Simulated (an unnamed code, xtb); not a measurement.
One start, two levels: HfF2(CH3)2, start shape: seesaw, trans F/F.

```xyz
11

Hf     0.8648    -0.5268     0.1129
F      1.5872     1.0045     1.7246
F      0.1424    -2.0580    -1.4989
C      0.7313     1.3337    -1.5949
H      1.0297     2.2745    -1.1321
H      1.3983     1.1116    -2.4278
H     -0.2917     1.4182    -1.9617
C     -1.1483    -1.0797     1.5404
H     -1.7554    -1.8324     1.0374
H     -0.8160    -1.4664     2.5039
H     -1.7423    -0.1792     1.6962
```
Charge 0, spin multiplicity 1.

With GFN2-xTB in xtb the first stationary point (very flat minimum (lowest mode 5i cm⁻¹; its symmetry is not resolved)) lies 2.21 eV below the start; the intended bonds are there, in a shape that is four-coordinate with largest angles of 137° and 104°; point group C2.

**Question.** What does PBE0/def2-TZVP with def2 ECPs, restricted (unnamed code) give from the same start?

**Answer.** The same connectivity: the first stationary point (minimum) lies 4.76 eV below the start; the intended bonds are there, in a shape that is tetrahedral; point group C2.
Distances (Å): Hf1–F2 1.905, Hf1–F3 1.905, Hf1–C4 2.210, Hf1–C8 2.210, C4–H5 1.096, C4–H6 1.096, C4–H7 1.097, C8–H9 1.096, C8–H10 1.096, C8–H11 1.097; angles (°): F2–Hf1–F3 115.3, F2–Hf1–C4 109.0, F2–Hf1–C8 108.8, F3–Hf1–C4 108.8, F3–Hf1–C8 109.0, C4–Hf1–C8 105.5, Hf1–C4–H5 111.4, Hf1–C4–H6 112.8, Hf1–C4–H7 110.6, H5–C4–H6 107.3, H5–C4–H7 107.4, H6–C4–H7 107.2, Hf1–C8–H9 111.4, Hf1–C8–H10 112.8 (the first ones only). Spin–orbit coupling is left out, which matters for heavy atoms. Bonds are judged by distance (1.2 times the sum of covalent radii, 1.32 for bridging hydrogen, 1.5 where pieces are held stiffly; atoms across a flat four-ring of two O, N, S or halogen bridges, and doubly bridged s-block atoms, are not joined).
